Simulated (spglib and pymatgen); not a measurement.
K₂TeBr₆: a form to analyse

Space group P4/mnc (No. 128); a = b = 7.4560 Å, c = 11.1408 Å, α = β = γ = 90.00°

| atom | site | symmetry | x | y | z |
|---|---|---|---|---|---|
| K | 4d | 2.22 | 0.0000 | 0.5000 | 0.2500 |
| Te | 2a | 4/m.. | 0.0000 | 0.0000 | 0.0000 |
| Br | 8h | m.. | 0.1959 | 0.3071 | 0.0000 |
| Br | 4e | 4.. | 0.0000 | 0.0000 | 0.2446 |

**Question.** Treat the ions as point charges K +1, Te +4, Br -1: what are the Madelung potentials and the lattice sum per formula unit?

**Answer.** Ewald energy -84.92 eV per K2TeBr6 (-8193 kJ/mol). Potentials: K (4d) -7.46 V, Te (2a) -25.73 V, Br (8h) 8.58 V, Br (4e) 8.83 V (zero of potential: the cell average). This is the point-charge term alone, without repulsion, polarisation or covalency.

The structure is the DFT-relaxed one (GGA, GGA+U or r2SCAN) of Materials Project entry mp-23411. (spglib and pymatgen; tolerance 0.01 Å.)
